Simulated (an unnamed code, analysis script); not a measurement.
Entries from a set of simulations; values are calculated unless marked as measured.

## Co3Sn2S2: non-collinear orders

The structure is trigonal, space group R-3m (No. 166). Conventional cell: a = 5.357 Å, b = 5.357 Å, c = 13.127 Å, α = 90.00°, β = 90.00°, γ = 120.00°. Nearest to Co lie 2 S at 2.17 Å. Nearest to Sn lie 6 Co at 2.68 Å and 2 S at 2.85 Å. Nearest to Sn lie 6 Co at 2.68 Å and 6 S at 3.16 Å. Nearest to S lie 3 Co at 2.17 Å and 4 Sn at 2.85 to 3.16 Å. Farther neighbours and most contacts between anions are not listed.

```xyz
7
Lattice="-2.6787 4.6396 0.0000 -5.3574 0.0000 0.0000 -2.6787 1.5465 4.3758" Properties=species:S:1:pos:R:3 pbc="T T T"
Co   -2.6787    3.0931    2.1879
Co   -4.0180    0.7733    2.1879
Co   -1.3393    0.7733    2.1879
Sn   -5.3574    3.0931    2.1879
Sn    0.0000    0.0000    0.0000
S    -8.0361    4.6396    3.7151
S    -2.6787    1.5465    0.6607
```

```
method                                                : PBE, PAW set soft_2; spinors, patterns of moment directions started one by one (and 2 further levels or steps)
program                                               : the unnamed code and analysis script 1
settings of one run                                   : cutoff 420 eV, 9×9×9 k-mesh, Fermi-Dirac occupations, smearing width 0.05 eV, patterns started 6
notes                                                 : Without spin–orbit coupling only the angles between moments count. Only the listed patterns were tried.
lowest state found                                    : ferromagnetic
mean cosine between nearest magnetic neighbours there : 1.0
net moment of the lowest state                        : 0.969 μB a cell
mean moment in the lowest state                       : 0.344 μB
```

The lowest state found is ferromagnetic, reached from the start «ferro», 9.75 meV a magnetic atom under the next one (non-magnetic). 5 of the 6 converged starts end within 0.1 meV of the lowest.

Wall times in the study that this comes from, which may hold more runs than are used here (unnamed code, Co3Sn2S2, 7 atoms, cutoff 420 eV), on shared hosts:

| run | level | k-mesh | hardware | runs | wall time |
| --- | --- | --- | --- | --- | --- |
| SCF | PBE, spin-polarised | 6×6×6 | 2 threads of Arm Neoverse V1 | 1 | 21 s |
| SCF, from a saved state | PBE, spin-polarised | 9×9×9 | 4 threads of Arm Neoverse V1 | 1 | 16 s |
| SCF | PBE, noncollinear | 9×9×9 | 2 threads of Arm Neoverse V1 | 6 | 3.1 to 22 min each |

Each time is that of one step. Some steps read the files of earlier runs, which need not all be listed here.

[Logs and program files are shortened in this print: banners, set-up blocks, solver, clock and traceback lines can be left out without a mark of their own.]

[Logs are printed without paths, hosts, clocks, repeated set-up lines and the standing remarks that a program may print on its own settings, such as how far it seeks lower states.]

[Hosts, paths, dates, database ids (printed as entryN), source tags and the programs' standing remarks are cut or masked in the printed files.]
